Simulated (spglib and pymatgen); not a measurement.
Y$_{5}$Pt$_{3}$ in P6₃/mcm

Space group P6₃/mcm (No. 193); a = b = 8.454 Å, c = 6.189 Å, α = β = 90.00°, γ = 120.00°

| atom | site | symmetry | x | y | z |
|---|---|---|---|---|---|
| Y | 4d | 3.2 | 0.3333 | 0.6667 | 0.0000 |
| Y | 6g | m2m | 0.2478 | 0.2478 | 0.2500 |
| Pt | 6g | m2m | 0.6056 | 0.6056 | 0.2500 |

Question: What layers does a cut along (100) meet, and what is the surface unit cell?

Answer: Surface mesh 6.189 Å × 8.454 Å, angle 90.0°, area 52.32 Å². The stacking repeats (up to a lateral shift) every 7.321 Å. Layers (atoms within 0.1 Å grouped), per mesh:

```csv
layer,height (Å),atoms,gap to next (Å)
1,0.00,Y2,0.63
2,0.63,Y2,0.45
3,1.07,Pt2,1.55
4,2.62,Pt2,0.45
5,3.07,Y2,0.63
6,3.69,Y2,1.81
7,5.51,Pt2 Y2,1.81
```

Structure: Materials Project mp-1178745, relaxed with DFT. Analysis: spglib and pymatgen, 0.01 Å.
